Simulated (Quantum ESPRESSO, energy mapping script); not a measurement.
**LiMnTe2: exchange couplings from total energies**

Wanted: the magnetic order of LiMnTe2, its couplings and an estimate of its ordering temperature, by PBE+U (4 eV), QE, GBRV.

Main program and level: Quantum ESPRESSO 7.5; PBE with U = 4 eV on Mn d, ortho-atomic projectors; plane waves, U on orthogonalised atomic orbitals unless named otherwise, collinear spin, no spin–orbit coupling.

### Step 1. Starting point

The structure is trigonal, space group P3m1 (No. 156). The conventional cell has a = 4.241 Å, b = 4.241 Å, c = 7.213 Å, α = 90.00°, β = 90.00°, γ = 120.00°. Li has 6 Te at 2.84 to 3.21 Å nearest. Nearest to Mn lie 4 Te at 2.54 to 2.71 Å. Nearest to Te lie 1 Mn at 2.54 Å and 3 Li at 2.84 Å. Nearest to Te lie 3 Mn at 2.71 Å and 3 Li at 3.21 Å. Farther neighbours and most contacts between anions are not listed.

The cell comes from a database of computed structures, and need not be the one that the compound takes in experiment.

A Hubbard U penalises fractional filling of the shell. It raises the cost of virtual hops to the neighbours, so couplings that rest on such hops usually weaken. These runs use Quantum ESPRESSO.

### Step 2. A first run with parallel moments

One run in the crystal's own cell, under PBE with U = 3.2 eV on Mn d, ortho-atomic projectors, Quantum ESPRESSO with GBRV potentials, shows which elements keep a moment. Transition or f elements with 0.3 μB or more enter the spin model; moments induced on other atoms do not.

pw.in

```
&control
  calculation = 'scf'
  prefix = 'pw'
  outdir = './tmp/'
  pseudo_dir = './pseudo/'
  verbosity = 'low'
/
&system
  ibrav = 0
  nat = 4
  ntyp = 3
  ecutwfc = 45
  ecutrho = 360
  nbnd = 26
  occupations = 'smearing'
  smearing = 'fd'
  degauss = 0.00367493
  nspin = 2
  starting_magnetization(1) = 0.3000
/
&electrons
  conv_thr = 1.0e-08
  electron_maxstep = 120
  mixing_beta = 0.3
  mixing_mode = 'plain'
/
ATOMIC_SPECIES
  Mn 54.9380 Mn.upf
  Li 6.9400 Li.upf
  Te 127.6000 Te.upf
CELL_PARAMETERS angstrom
  4.24067594 0.00000000 0.00000000
  -2.12033797 3.67253309 0.00000000
  0.00000000 0.00000000 7.21349300
ATOMIC_POSITIONS crystal
  Mn 0.33333333 0.66666667 0.34877000
  Li 0.00000000 0.00000000 0.79697100
  Te 0.33333333 0.66666667 0.99730200
  Te 0.66666667 0.33333333 0.50965700
K_POINTS automatic
  6 6 3 0 0 0
HUBBARD {ortho-atomic}
U Mn-3d 3.2
```

Launch:

```console
$ OMP_NUM_THREADS=1 mpirun -n 4 pw.x -nk 4 -in pw.in > pw.out
```

The log of the run:

```text
Program PWSCF v.7.5 starts
[...]
unit-cell volume          =     758.1288 (a.u.)^3
     number of atoms/cell      =            4
[...]
number of electrons       =        30.00
     number of Kohn-Sham states=           26
     kinetic-energy cutoff     =      45.0000  Ry
     charge density cutoff     =     360.0000  Ry
     scf convergence threshold =      1.0E-08
[...]
Exchange-correlation= SLA  PW   PBE  PBE
[...]
Hubbard projectors: ortho-atomic
     Hubbard parameters of DFT+U (Dudarev formulation) in eV:
[...]
atomic species   magnetization
[...]
6 Sym. Ops. (no inversion) found
[...]
number of k points=    17  Fermi-Dirac smearing, width (Ry)=  0.0037
[...]
Number of occupied Hubbard levels =    5.0000
     Atomic wfc used for Hubbard projectors are orthogonalized
[...]
iteration #  1     ecut=    45.00 Ry     beta= 0.30
[...]
Number of occupied Hubbard levels =    4.0283
     total energy              =    -277.69045502 Ry
     estimated scf accuracy    <       3.27276592 Ry
     total magnetization       =     4.00 Bohr mag/cell
     absolute magnetization    =     4.21 Bohr mag/cell
     iteration #  2     ecut=    45.00 Ry     beta= 0.30
[...]
total energy              =    -277.28027717 Ry
     estimated scf accuracy    <      11.46845102 Ry
     total magnetization       =     1.87 Bohr mag/cell
     absolute magnetization    =     1.88 Bohr mag/cell
     iteration #  3     ecut=    45.00 Ry     beta= 0.30
[...]
total energy              =    -278.65880275 Ry
     estimated scf accuracy    <       0.60722642 Ry
     total magnetization       =     4.00 Bohr mag/cell
     absolute magnetization    =     4.72 Bohr mag/cell
[...]
total energy              =    -278.70163938 Ry
[...]
iteration # 15     ecut=    45.00 Ry     beta= 0.30
[...]
total energy              =    -278.70163976 Ry
     estimated scf accuracy    <       0.00000002 Ry
     total magnetization       =     4.22 Bohr mag/cell
     absolute magnetization    =     5.20 Bohr mag/cell
     iteration # 16     ecut=    45.00 Ry     beta= 0.30
[...]
Magnetic moment per site  (integrated on atomic sphere of radius R)
     atom   1 (R=0.247)  charge= 13.1159  magn=  4.2544
     atom   2 (R=0.277)  charge=  2.3994  magn= -0.0012
     atom   3 (R=0.247)  charge=  2.7057  magn= -0.1722
     atom   4 (R=0.247)  charge=  2.7434  magn= -0.0735
     End of self-consistent calculation
     =================== HUBBARD OCCUPATIONS ===================
     ------------------------ ATOM    1 ------------------------
     Tr[ns(  1)] (up, down, total) =   4.91812  0.39082  5.30894
     Atomic magnetic moment for atom   1 =   4.52730
     SPIN  1
     eigenvalues:
       0.977  0.977  0.977  0.994  0.994
     eigenvectors (columns):
      -0.000 -0.000 -1.000  0.000  0.000
       0.664 -0.435 -0.000 -0.194 -0.576
[...]
occupation matrix ns (before diag.):
[...]
SPIN  2
     eigenvalues:
[...]
eigenvectors (columns):
[...]
occupation matrix ns (before diag.):
[...]
0.000 -0.000  0.033  0.058 -0.000
       0.000  0.033 -0.000 -0.000  0.058
     Number of occupied Hubbard levels =    5.3089
 ------ SPIN UP ------------
          k = 0.0000 0.0000 0.0000 (  3875 PWs)   bands (ev):
   -77.3275 -46.0775 -46.0775 -46.0065 -41.2711  -6.4956  -5.4998  -0.3536
    -0.3536  -0.1480   0.0243   0.0243   0.7111   4.7848   4.7848   5.2360
     5.5347   5.5347   7.3046   9.1755  10.2979  10.2979  10.7299  11.6466
    11.6466  12.9837
          k = 0.0000 0.0000 0.1960 (  3899 PWs)   bands (ev):
[...]
11.6883  12.5736
          k = 0.0000 0.1925 0.0000 (  3877 PWs)   bands (ev):
[...]
11.9597  12.2901
[...]
k = 0.0000-0.5774 0.0000 (  3862 PWs)   bands (ev):
[...]
k = 0.0000-0.5774 0.1960 (  3850 PWs)   bands (ev):
[...]
k = 0.0000-0.1925 0.1960 (  3885 PWs)   bands (ev):
[...]
k =-0.1667-0.4811 0.1960 (  3851 PWs)   bands (ev):
[...]
------ SPIN DOWN ----------
[...]
k = 0.3333 0.5774 0.0000 (  3864 PWs)   bands (ev):
[...]
k = 0.3333 0.5774 0.1960 (  3855 PWs)   bands (ev):
[...]
k = 0.0000-0.1925 0.1960 (  3885 PWs)   bands (ev):
[...]
k = 0.0000-0.3849 0.1960 (  3867 PWs)   bands (ev):
[...]
13.3481  13.6017
          k =-0.1667-0.4811 0.1960 (  3851 PWs)   bands (ev):
[...]
1.8621   2.2838   2.9088   3.3222   3.8849   6.5564   6.9434   7.1882
     7.4291   7.7286   9.0700   9.7184  10.3452  10.8922  11.3703  12.5817
    13.2176  13.7671
     the Fermi energy is     4.6021 ev
!    total energy              =    -278.70163983 Ry
     estimated scf accuracy    <          1.3E-09 Ry
     smearing contrib. (-TS)   =      -0.00154781 Ry
     internal energy E=F+TS    =    -278.70009202 Ry
     The total energy is F=E-TS. E is the sum of the following terms:
     one-electron contribution =    -210.49077936 Ry
     hartree contribution      =     110.73304906 Ry
     xc contribution           =     -58.98685383 Ry
     ewald contribution        =    -120.00651545 Ry
     Hubbard energy            =       0.05100755 Ry
     total magnetization       =     4.22 Bohr mag/cell
     absolute magnetization    =     5.20 Bohr mag/cell
     convergence has been achieved in  16 iterations
=------------------------------------------------------------------------------=
   JOB DONE.
=------------------------------------------------------------------------------=
```

Elapsed: 32 s, on 4 MPI ranks of Arm Neoverse V1, shared host; peak memory 0.88 GiB; 2.1 min of CPU time.

Spin moment in the sphere by atom:

| atom | spin moment in the sphere (μB) |
| --- | --- |
| Li1 | 0.00 |
| Mn2 | 4.25 |
| Te3 | -0.17 |
| Te4 | -0.07 |

The run ends ferromagnetic; Mn carries the moments.

### Step 3. Order 1: parallel, cell A of 8 atoms

Each cell gets its own parallel run on the same mesh, so that most of the mesh error cancels in the differences.

The potential files are GBRV's for PBE; pw.x takes the functional from them. The tables below number the atoms in the order of the source structure, while pw.in lists the atoms with a U first.

pw.in

```
&control
  calculation = 'scf'
  prefix = 'pw'
  outdir = './tmp/'
  pseudo_dir = './pseudo/'
  verbosity = 'low'
/
&system
  ibrav = 0
  nat = 8
  ntyp = 3
  ecutwfc = 45
  ecutrho = 360
  nbnd = 47
  occupations = 'smearing'
  smearing = 'fd'
  degauss = 0.00367493
  nspin = 2
  starting_magnetization(1) = 0.3000
/
&electrons
  conv_thr = 2.0e-08
  electron_maxstep = 120
  mixing_beta = 0.3
  mixing_mode = 'plain'
/
ATOMIC_SPECIES
  Mn 54.9380 Mn.upf
  Li 6.9400 Li.upf
  Te 127.6000 Te.upf
CELL_PARAMETERS angstrom
  -4.24067594 0.00000000 0.00000000
  -0.00000000 7.34506618 0.00000000
  2.12033797 -3.67253309 -7.21349300
ATOMIC_POSITIONS crystal
  Mn 0.82561500 0.15894833 0.65123000
  Mn 0.32561500 0.65894833 0.65123000
  Li 0.60151450 0.60151450 0.20302900
  Li 0.10151450 0.10151450 0.20302900
  Te 0.50134900 0.83468233 0.00269800
  Te 0.00134900 0.33468233 0.00269800
  Te 0.24517150 0.91183817 0.49034300
  Te 0.74517150 0.41183817 0.49034300
K_POINTS automatic
  7 5 7 0 0 0
HUBBARD {ortho-atomic}
U Mn-3d 4
```

The log of the run:

```text
[banner, memory and clock lines left out]
Program PWSCF v.7.5 starts
[...]
unit-cell volume          =    1516.2577 (a.u.)^3
     number of atoms/cell      =            8
[...]
number of electrons       =        60.00
     number of Kohn-Sham states=           47
     kinetic-energy cutoff     =      45.0000  Ry
     charge density cutoff     =     360.0000  Ry
     scf convergence threshold =      2.0E-08
[...]
Exchange-correlation= SLA  PW   PBE  PBE
[...]
Hubbard projectors: ortho-atomic
     Hubbard parameters of DFT+U (Dudarev formulation) in eV:
[...]
atomic species   magnetization
[...]
2 Sym. Ops. (no inversion) found
[...]
number of k points=   128  Fermi-Dirac smearing, width (Ry)=  0.0037
[...]
Number of occupied Hubbard levels =   10.0000
     Atomic wfc used for Hubbard projectors are orthogonalized
[...]
iteration #  1     ecut=    45.00 Ry     beta= 0.30
[...]
Number of occupied Hubbard levels =    8.2504
     total energy              =    -555.60662574 Ry
     estimated scf accuracy    <       5.90566211 Ry
     total magnetization       =     8.00 Bohr mag/cell
     absolute magnetization    =     8.59 Bohr mag/cell
     iteration #  2     ecut=    45.00 Ry     beta= 0.30
[...]
total energy              =    -555.60062267 Ry
     estimated scf accuracy    <      11.69333455 Ry
     total magnetization       =     5.73 Bohr mag/cell
     absolute magnetization    =     5.94 Bohr mag/cell
     iteration #  3     ecut=    45.00 Ry     beta= 0.30
[...]
total energy              =    -557.29580287 Ry
     estimated scf accuracy    <       0.75070913 Ry
     total magnetization       =     8.00 Bohr mag/cell
     absolute magnetization    =     9.93 Bohr mag/cell
     iteration #  4     ecut=    45.00 Ry     beta= 0.30
[...]
total energy              =    -557.34206078 Ry
     estimated scf accuracy    <       0.15227586 Ry
     total magnetization       =     8.60 Bohr mag/cell
     absolute magnetization    =    10.06 Bohr mag/cell
     iteration #  5     ecut=    45.00 Ry     beta= 0.30
[...]
total energy              =    -557.37031025 Ry
     estimated scf accuracy    <       0.05707444 Ry
     total magnetization       =     8.64 Bohr mag/cell
     absolute magnetization    =    10.11 Bohr mag/cell
     iteration #  6     ecut=    45.00 Ry     beta= 0.30
[...]
total energy              =    -557.37753203 Ry
     estimated scf accuracy    <       0.01132994 Ry
     total magnetization       =     8.47 Bohr mag/cell
     absolute magnetization    =    10.36 Bohr mag/cell
     iteration #  7     ecut=    45.00 Ry     beta= 0.30
[...]
total energy              =    -557.37892796 Ry
     estimated scf accuracy    <       0.00046138 Ry
     total magnetization       =     8.54 Bohr mag/cell
     absolute magnetization    =    10.43 Bohr mag/cell
     iteration #  8     ecut=    45.00 Ry     beta= 0.30
[...]
total energy              =    -557.37909581 Ry
     estimated scf accuracy    <       0.00019765 Ry
     total magnetization       =     8.54 Bohr mag/cell
     absolute magnetization    =    10.45 Bohr mag/cell
     iteration #  9     ecut=    45.00 Ry     beta= 0.30
[...]
total energy              =    -557.37922142 Ry
     estimated scf accuracy    <       0.00009673 Ry
     total magnetization       =     8.52 Bohr mag/cell
     absolute magnetization    =    10.47 Bohr mag/cell
     iteration # 10     ecut=    45.00 Ry     beta= 0.30
[...]
total energy              =    -557.37927741 Ry
     estimated scf accuracy    <       0.00002849 Ry
     total magnetization       =     8.49 Bohr mag/cell
     absolute magnetization    =    10.52 Bohr mag/cell
     iteration # 11     ecut=    45.00 Ry     beta= 0.30
[...]
total energy              =    -557.37930437 Ry
     estimated scf accuracy    <       0.00001285 Ry
     total magnetization       =     8.48 Bohr mag/cell
     absolute magnetization    =    10.53 Bohr mag/cell
     iteration # 12     ecut=    45.00 Ry     beta= 0.30
[...]
total energy              =    -557.37932796 Ry
     estimated scf accuracy    <       0.00000268 Ry
     total magnetization       =     8.45 Bohr mag/cell
     absolute magnetization    =    10.57 Bohr mag/cell
     iteration # 13     ecut=    45.00 Ry     beta= 0.30
[...]
total energy              =    -557.37933072 Ry
     estimated scf accuracy    <       0.00000086 Ry
     total magnetization       =     8.44 Bohr mag/cell
     absolute magnetization    =    10.57 Bohr mag/cell
     iteration # 14     ecut=    45.00 Ry     beta= 0.30
[...]
total energy              =    -557.37933697 Ry
     estimated scf accuracy    <       0.00000028 Ry
     total magnetization       =     8.42 Bohr mag/cell
     absolute magnetization    =    10.59 Bohr mag/cell
     iteration # 15     ecut=    45.00 Ry     beta= 0.30
[...]
total energy              =    -557.37933721 Ry
     estimated scf accuracy    <       0.00000008 Ry
     total magnetization       =     8.42 Bohr mag/cell
     absolute magnetization    =    10.59 Bohr mag/cell
     iteration # 16     ecut=    45.00 Ry     beta= 0.30
[...]
Magnetic moment per site  (integrated on atomic sphere of radius R)
     atom   1 (R=0.247)  charge= 13.1066  magn=  4.3080
     atom   2 (R=0.247)  charge= 13.1066  magn=  4.3080
     atom   3 (R=0.277)  charge=  2.3993  magn= -0.0037
     atom   4 (R=0.277)  charge=  2.3993  magn= -0.0037
     atom   5 (R=0.247)  charge=  2.7069  magn= -0.1853
     atom   6 (R=0.247)  charge=  2.7069  magn= -0.1853
     atom   7 (R=0.247)  charge=  2.7470  magn= -0.0835
     atom   8 (R=0.247)  charge=  2.7470  magn= -0.0835
     End of self-consistent calculation
     =================== HUBBARD OCCUPATIONS ===================
     ------------------------ ATOM    1 ------------------------
     Tr[ns(  1)] (up, down, total) =   4.93041  0.34742  5.27783
     Atomic magnetic moment for atom   1 =   4.58299
     SPIN  1
     eigenvalues:
       0.980  0.980  0.981  0.995  0.995
     eigenvectors (columns):
      -0.000 -0.079  0.997  0.000 -0.002
       0.788 -0.000  0.000 -0.616  0.000
      -0.000 -0.800 -0.065 -0.000 -0.597
      -0.000 -0.595 -0.046  0.000  0.802
       0.616 -0.000  0.000  0.788 -0.000
     occupation matrix ns (before diag.):
       0.981 -0.000 -0.000 -0.000  0.000
      -0.000  0.986 -0.000  0.000 -0.007
      -0.000 -0.000  0.985 -0.007  0.000
      -0.000  0.000 -0.007  0.990 -0.000
[...]
SPIN  2
     eigenvalues:
[...]
eigenvectors (columns):
[...]
occupation matrix ns (before diag.):
[...]
------------------------ ATOM    2 ------------------------
     Tr[ns(  2)] (up, down, total) =   4.93041  0.34742  5.27783
     Atomic magnetic moment for atom   2 =   4.58299
     SPIN  1
     eigenvalues:
[...]
eigenvectors (columns):
[...]
occupation matrix ns (before diag.):
[...]
SPIN  2
     eigenvalues:
[...]
eigenvectors (columns):
[...]
occupation matrix ns (before diag.):
       0.105  0.000 -0.000  0.000  0.000
       0.000  0.069  0.000 -0.000  0.030
      -0.000  0.000  0.069  0.030  0.000
       0.000 -0.000  0.030  0.052 -0.000
       0.000  0.030  0.000 -0.000  0.052
     Number of occupied Hubbard levels =   10.5557
     Number of k-points >= 100: set verbosity='high' to print the bands.
     the Fermi energy is     4.5960 ev
!    total energy              =    -557.37933730 Ry
     estimated scf accuracy    <       0.00000002 Ry
     smearing contrib. (-TS)   =      -0.00295780 Ry
     internal energy E=F+TS    =    -557.37637951 Ry
     The total energy is F=E-TS. E is the sum of the following terms:
     one-electron contribution =    -420.78599244 Ry
     hartree contribution      =     221.29925259 Ry
     xc contribution           =    -117.99017008 Ry
     ewald contribution        =    -240.01303090 Ry
     Hubbard energy            =       0.11356132 Ry
     total magnetization       =     8.42 Bohr mag/cell
     absolute magnetization    =    10.60 Bohr mag/cell
     convergence has been achieved in  16 iterations
```

Elapsed: 12 min, on 4 MPI ranks; peak memory 2.6 GiB.

Spin moment in the sphere by atom:

| atom | spin moment in the sphere (μB) |
| --- | --- |
| Li1 | 0.00 |
| Li2 | 0.00 |
| Mn3 | 4.31 |
| Mn4 | 4.31 |
| Te5 | -0.19 |
| Te6 | -0.19 |
| Te7 | -0.08 |
| Te8 | -0.08 |

The run ends ferromagnetic.

(Part 1 of 3 ends here.)

[Logs and program files are shortened in this print: banners, set-up blocks, solver, clock and traceback lines can be left out without a mark of their own.]

[Logs are printed without paths, hosts, clocks, repeated set-up lines and the standing remarks that a program may print on its own settings, such as how far it seeks lower states.]

[Hosts, paths, dates, database ids (printed as entryN), source tags and the programs' standing remarks are cut or masked in the printed files.]

[Where a cell is said to come from a database of computed structures, the database is the Materials Project.]
